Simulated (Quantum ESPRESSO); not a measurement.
Worked example: self-consistent single point of CaF2 (I4mm, 3 atoms in the cell) in Quantum ESPRESSO.

Computed with PBE, PseudoDojo standard norm-conserving (PBE) pseudopotentials (plane waves; Quantum ESPRESSO).

```
CELL_PARAMETERS angstrom
      0.00000     2.74365     2.74365
      2.74365     0.00000     2.74365
      2.74365     2.74365     0.00000
ATOMIC_POSITIONS crystal
  Ca 0.00911 0.00911 0.99089
  F  0.25000 0.25000 0.25000
  F  0.75000 0.75000 0.75000
```

Reference input (self-consistent single point, DFT, PBE, plane waves, PseudoDojo standard norm-conserving (PBE) pseudopotentials): ecutwfc = 85 Ry; occupations = smearing; smearing = fermi-dirac; degauss = 0.00147 Ry; potentials = {Ca: Ca.upf, F: F.upf}; K_POINTS = automatic 6 6 6 0 0 0; conv_thr = 1e-08 Ry. This run's input differs from it in these lines:

```diff
@@ -9,5 +9,3 @@
 &system
-    ibrav = 7,
-    celldm(1) = 7.33233964,
-    celldm(3) = 1.4142135624,
+    ibrav = 0,
     nat = 3,
@@ -25,8 +23,12 @@
 F     18.9984  F.upf
+CELL_PARAMETERS angstrom
+   0.00000000     2.74365000     2.74365000
+   2.74365000     0.00000000     2.74365000
+   2.74365000     2.74365000     0.00000000
 ATOMIC_POSITIONS angstrom
-Ca    0.03535554   -0.03535554    0.00000000
-F     0.00000000   -1.94005352    1.37182500
-F     0.00000000   -5.82016056    4.11547500
+Ca    0.00000000    0.00000000    0.05000028
+F     1.37182500    1.37182500    1.37182500
+F     4.11547500    4.11547500    4.11547500
 K_POINTS automatic
-6 6 6  0 0 0
+10 10 10  1 1 1
```

Output (repeated stretches shortened):

```
     Self-consistent Calculation

     iteration #  1     ecut=    85.00 Ry     beta= 0.70

     total energy              =    -176.42651069 Ry
     estimated scf accuracy    <       0.32936926 Ry

     iteration #  2     ecut=    85.00 Ry     beta= 0.70

     total energy              =    -176.51384798 Ry
     estimated scf accuracy    <       0.26954473 Ry

     iteration #  3     ecut=    85.00 Ry     beta= 0.70

     total energy              =    -176.57041809 Ry
     estimated scf accuracy    <       0.00193841 Ry

   [... 3 blocks of this kind left out ...]

     iteration #  7     ecut=    85.00 Ry     beta= 0.70

     total energy              =    -176.57110707 Ry
     estimated scf accuracy    <       0.00000026 Ry

     iteration #  8     ecut=    85.00 Ry     beta= 0.70
     End of self-consistent calculation

     Number of k-points >= 100: set verbosity='high' to print the bands.

     the Fermi energy is     8.6057 ev

!    total energy              =    -176.57110717 Ry
     estimated scf accuracy    <          7.5E-09 Ry
     smearing contrib. (-TS)   =       0.00000000 Ry
     internal energy E=F+TS    =    -176.57110717 Ry

     convergence has been achieved in   8 iterations

     Forces acting on atoms (cartesian axes, Ry/au):

     atom    1 type  1   force =     0.00000000    0.00000000   -0.00773856
     atom    2 type  2   force =    -0.00000000    0.00000000    0.00386928
     atom    3 type  2   force =     0.00000000   -0.00000000    0.00386928

     Total force =     0.009478     Total SCF correction =     0.000011

          total   stress  (Ry/bohr**3)                   (kbar)     P=        8.49
   0.00005872   0.00000000   0.00000000            8.64        0.00        0.00
   0.00000000   0.00005872   0.00000000            0.00        8.64        0.00
   0.00000000   0.00000000   0.00005573            0.00        0.00        8.20

   JOB DONE.
```

The run converged in 8 iterations. Against the reference run the free energy hardly moves (within 1 meV/atom), the pressure hardly changes (0.83 to 0.85 GPa), the largest force stays at 0.199 eV/Å and the gap on the mesh goes from 7.243 to 7.328 eV.

The starting cell has typed, rounded lattice constants, without a prior relaxation at this level. Its lattice was rescaled by up to half a per cent. One atom was moved a little off its site on purpose. The shifted mesh does not hold Γ, so a gap read on it misses any band edge there.

Cost on one core of a shared machine: roughly 5 min.
